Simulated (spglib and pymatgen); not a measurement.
**AgI: one structure**

```yaml
crystal:
  lattice:
    - [-2.39458, 2.39458, 3.19477]
    - [2.39458, -2.39458, 3.19477]
    - [2.39458, 2.39458, -3.19477]
  atoms:
    - { symbol: Ag, position: [0.25000, 0.75000, 0.50000] }
    - { symbol: I, position: [0.00000, 0.00000, 0.00000] }
```

**Question.** Compute the reciprocal basis b1, b2, b3 (a_i·b_j = 2π δ_ij).

**Answer.** rows in 1/Å:
```
0.0000  1.3120  0.9834
1.3120  0.0000  0.9834
1.3120  1.3120  0.0000
```

Zone volume 3.385 Å⁻³.

**Question.** Reduce the Γ-centred 7×7×7 Monkhorst–Pack mesh by symmetry and time reversal: how many points are left?

**Answer.** 40 of 343.

Structure: Materials Project mp-684580, relaxed with DFT. By spglib and pymatgen, symprec 0.01 Å.
